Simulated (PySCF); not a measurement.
Donors bound to Ga(H)3. Isolated molecules, 0 K electronic values unless said otherwise. One relaxed conformer stands for each flexible species; it need not be the lowest. Strings in code marks are SMILES.

All values below come from PySCF with PBE0-D3(BJ)/def2-TZVP // PBE0-D3(BJ)/def2-SVP. All candidates: neutral, multiplicity 1. Delta-SCF ions had no search for a lower state. Excitations are Tamm–Dancoff values on a coarser integration grid. The basis has no diffuse functions, so Rydberg states are missing or too high.

| Quantity | Result |
|---|---|
| vertical ionisation energy (Delta-SCF) | 9.78 eV |
| S1 excitation (TDA) | 6.33 eV |
| HOMO–LUMO gap | 7.67 eV |

Q: Which member has these values?
A) [Ga(H)3(CO)]
B) [Ga(H)3(O(CH3)2)]
C) [Ga(H)3(H2O)]
D) [Ga(H)3(NCH)]

A: B, [Ga(H)3(O(CH3)2)]. The others give [Ga(H)3(CO)]: 10.66 eV, 5.06 eV, 6.36 eV; [Ga(H)3(NCH)]: 9.89 eV, 5.32 eV, 6.45 eV; [Ga(H)3(H2O)]: 10.12 eV, 5.79 eV, 7.06 eV
